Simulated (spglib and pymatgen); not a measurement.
```cif
data_Fe2Nb8P2
_chemical_formula_sum 'Nb8 Fe2 P2'
_space_group_name_H-M_alt 'P4/mcc'
_space_group_IT_number 124
_space_group_name_Hall '-P 4 2c'
_cell_length_a 6.11557
_cell_length_b 6.11557
_cell_length_c 5.12131
_cell_angle_alpha 90.000
_cell_angle_beta 90.000
_cell_angle_gamma 90.000
loop_
_atom_site_label
_atom_site_type_symbol
_atom_site_symmetry_multiplicity
_atom_site_Wyckoff_symbol
_atom_site_fract_x
_atom_site_fract_y
_atom_site_fract_z
_atom_site_occupancy
Nb1 Nb 8 m 0.33362 0.16045 0.00000 1
Fe1 Fe 2 a 0.00000 0.00000 0.25000 1
P1 P 2 c 0.50000 0.50000 0.25000 1
```

Problem. Describe the stacking of atomic layers parallel to (100) and the surface mesh of an ideal cut.

Solution. Surface mesh 5.121 Å × 6.116 Å, angle 90.0°, area 31.32 Å². The stacking repeats (up to a lateral shift) every 6.116 Å. Layers (atoms within 0.1 Å grouped), per mesh:

```tsv
layer	height (Å)	atoms	gap to next (Å)
1	0.00	Nb2	0.98
2	0.98	Fe2	0.98
3	1.96	Nb2	1.06
4	3.02	Nb2	1.02
5	4.04	P2	1.02
6	5.06	Nb2	1.06
```

The structure is the DFT-relaxed one (GGA, GGA+U or r2SCAN) of Materials Project entry mp-1103173. Analysis: spglib and pymatgen, 0.01 Å.
